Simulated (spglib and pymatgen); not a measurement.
Film: YSiRu, Pnma (No. 62), a = 6.9976 Å, b = 4.3260 Å, c = 7.0804 Å, α = β = γ = 90.00°.

Substrate: InP, F-43m (No. 216), a = b = c = 5.9039 Å, α = β = γ = 90.00°; face (111).

How well do low-index faces of YSiRu match InP (111)? Give a small common cell within about 3 % in length and 1 % in angle.

This is not unique; one that fits is lattice matching after Zur and McGill, cells up to 250 Å², about 3 % in length and 1 % in angle, strain as put on the film; geometry alone, chemistry at the interface ignored.

| film face | film meshes | substrate meshes | area (Å²) | side 1 (Å) | side 2 (Å) | angle (°) | strain 1 (%) | strain 2 (%) |
|---|---|---|---|---|---|---|---|---|
| (100) | none | – | – | – | – | – | – | – |
| (010) | 3 | 10 | 150.9 | 7.23 | 20.87 | 90.0 | +2.1 | -0.6 |
| (001) | none | – | – | – | – | – | – | – |
| (110) | 1 | 4 | 60.4 | 7.23 | 8.35 | 90.0 | +2.1 | +1.5 |

InP: Coordinates from mp-20351 of the Materials Project (computed, not measured).

Coordinates from mp-21069 of the Materials Project (computed, not measured). Worked out with spglib and pymatgen to 0.01 Å.
